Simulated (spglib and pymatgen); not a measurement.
**PrGaNi structure problem**

Space group Pnma (No. 62); a = 7.209 Å, b = 4.499 Å, c = 7.132 Å, α = 90.00°, β = 90.00°, γ = 90.00°

```csv
atom,site,symmetry,x,y,z
Pr,4c,.m.,0.0348,0.2500,0.1857
Ga,4c,.m.,0.1684,0.2500,0.5871
Ni,4c,.m.,0.1876,0.7500,0.4057
```

Q: Which lines does a powder of this crystal give with Cu Kα1 radiation (λ = 1.54056 Å)?

A: Simulated powder pattern, Cu Kα1, λ = 1.54056 Å (kinematic, ideal powder, no thermal factors, no anomalous dispersion; the 30 strongest lines at most, above 1 %, up to 2θ = 90°):

| 2θ (°) | d (Å) | I/Imax (%) | hkl |
|---|---|---|---|
| 23.36 | 3.805 | 14 | (011) |
| 27.71 | 3.217 | 7.5 | (201) |
| 31.79 | 2.813 | 13 | (210) |
| 34.24 | 2.617 | 100 | (211) |
| 34.39 | 2.606 | 89 | (112) |
| 35.38 | 2.535 | 26 | (202) |
| 39.54 | 2.277 | 31 | (301) |
| 39.90 | 2.258 | 18 | (103) |
| 40.05 | 2.250 | 48 | (020) |
| 43.00 | 2.102 | 35 | (013) |
| 45.48 | 1.993 | 5.8 | (302) |
| 52.32 | 1.747 | 5.3 | (401) |
| 54.23 | 1.690 | 7.4 | (303) |
| 54.49 | 1.683 | 15 | (222) |
| 54.83 | 1.673 | 5.5 | (410) |
| 56.45 | 1.629 | 8.9 | (411) |
| 56.96 | 1.615 | 7.1 | (114) |
| 57.55 | 1.600 | 20 | (321) |
| 57.81 | 1.594 | 12 | (123) |
| 58.27 | 1.582 | 4.6 | (313) |
| 66.80 | 1.399 | 8.5 | (105) |
| 67.87 | 1.380 | 4.8 | (421) |
| 68.74 | 1.364 | 21 | (314) |
| 69.04 | 1.359 | 12 | (231) |
| 69.13 | 1.358 | 11 | (132) |
| 69.51 | 1.351 | 6.9 | (323) |
| 73.91 | 1.281 | 7.1 | (512) |
| 74.79 | 1.268 | 6.2 | (033) |
| 80.83 | 1.188 | 10.0 | (125) |
| 86.45 | 1.125 | 4.9 | (040) |

The structure is the DFT-relaxed one (GGA, GGA+U or r2SCAN) of Materials Project entry mp-1103558. (spglib and pymatgen; tolerance 0.01 Å.)
